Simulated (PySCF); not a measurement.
Gas-phase reaction: SnH4 + H2O = SnO + 3 H2

Method: PySCF energies (xtb for GFN2) plus ideal-gas RRHO corrections (1 bar). † marks an energy on the PBE0/def2-TZVP geometry and frequencies; other levels use their own. MP2 and CCSD(T) freeze the core. All species are closed-shell singlets. Sn: scalar-relativistic def2 core potential, no spin-orbit coupling. MP2 isn't extrapolated to the basis-set limit; its ΔH°(298 K) is 100.3 kJ in def2-SVP and 76.7 kJ in def2-TZVPP. CCSD(T) isn't extrapolated to the basis-set limit; its ΔH°(298 K) is 125.7 kJ in def2-SVP and 118.8 kJ in def2-TZVPP. The harmonic model lacks anharmonicity and excited electronic states, which grow with temperature; levels with a mode under 35 cm⁻¹ are left out. Warning, large T1 diagnostic: SnO (CCSD(T)/def2-SVP†).

```json
[
 {"level": "CCSD(T)/def2-SVP†", "ΔE electronic, kJ": "152", "ΔH°(298 K), kJ": "126", "ΔS°(298 K), J/K": "206", "ΔG°(2500 K), kJ": "-421"},
 {"level": "GFN2-xTB", "ΔE electronic, kJ": "117", "ΔH°(298 K), kJ": "84", "ΔS°(298 K), J/K": "209", "ΔG°(2500 K), kJ": "-473"},
 {"level": "HF/def2-TZVP†", "ΔE electronic, kJ": "227", "ΔH°(298 K), kJ": "200", "ΔS°(298 K), J/K": "206", "ΔG°(2500 K), kJ": "-346"},
 {"level": "MP2/def2-SVP†", "ΔE electronic, kJ": "127", "ΔH°(298 K), kJ": "100", "ΔS°(298 K), J/K": "206", "ΔG°(2500 K), kJ": "-446"},
 {"level": "PBE/def2-TZVP†", "ΔE electronic, kJ": "109", "ΔH°(298 K), kJ": "82", "ΔS°(298 K), J/K": "206", "ΔG°(2500 K), kJ": "-464"},
 {"level": "PBE0/def2-QZVP†", "ΔE electronic, kJ": "175", "ΔH°(298 K), kJ": "149", "ΔS°(298 K), J/K": "206", "ΔG°(2500 K), kJ": "-398"},
 {"level": "PBE0/def2-TZVP", "ΔE electronic, kJ": "168", "ΔH°(298 K), kJ": "141", "ΔS°(298 K), J/K": "206", "ΔG°(2500 K), kJ": "-405"},
 {"level": "LDA/def2-TZVP†", "ΔE electronic, kJ": "190", "ΔH°(298 K), kJ": "164", "ΔS°(298 K), J/K": "206", "ΔG°(2500 K), kJ": "-383"},
 {"level": "ωB97M-V/def2-TZVP†", "ΔE electronic, kJ": "161", "ΔH°(298 K), kJ": "135", "ΔS°(298 K), J/K": "206", "ΔG°(2500 K), kJ": "-412"},
 {"level": "ωB97X-V/def2-TZVP†", "ΔE electronic, kJ": "168", "ΔH°(298 K), kJ": "142", "ΔS°(298 K), J/K": "206", "ΔG°(2500 K), kJ": "-405"}
]
```
ΔH° is lowest at PBE/def2-TZVP† and highest at HF/def2-TZVP†. No reference value is set beside these.
